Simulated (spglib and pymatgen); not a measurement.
## NdMnFeGe2 structure problem

This cell was written in a non-standard basis with a shifted origin.

```
NdMnFeGe2
1.0
    0.12603    -7.18060    -8.22570
   -2.35679    -4.68776    -3.19189
   -3.72610    -6.46587    -8.90864
Fe Ge Mn Nd
1 2 1 1
Cartesian
 -4.77093 -11.31094 -12.55795
 -2.82884 -12.58118 -13.26222
 -2.92390  -7.16514  -7.05790
 -4.70791 -14.90124 -16.67080
 -2.87637  -9.87316 -10.16006
```

### Question
What is the symmetry of this crystal? Give space group, standard cell and sites.

### Answer
Tetragonal, point group -42m, Pearson symbol tI10; the primitive cell holds 5 atoms. Sites, in one of the equivalent choices of origin:

Space group I-4m2 (No. 119); a = b = 3.977 Å, c = 10.920 Å, α = β = γ = 90.00°

| atom | site | symmetry | x | y | z |
|---|---|---|---|---|---|
| Nd | 2a | -4m2 | 0.0000 | 0.0000 | 0.0000 |
| Mn | 2d | -4m2 | 0.5000 | 0.0000 | 0.2500 |
| Fe | 2c | -4m2 | 0.0000 | 0.5000 | 0.2500 |
| Ge | 4e | 2mm. | 0.0000 | 0.0000 | 0.3771 |

Structure: Materials Project mp-1220158, relaxed with DFT. By spglib and pymatgen, symprec 0.01 Å.
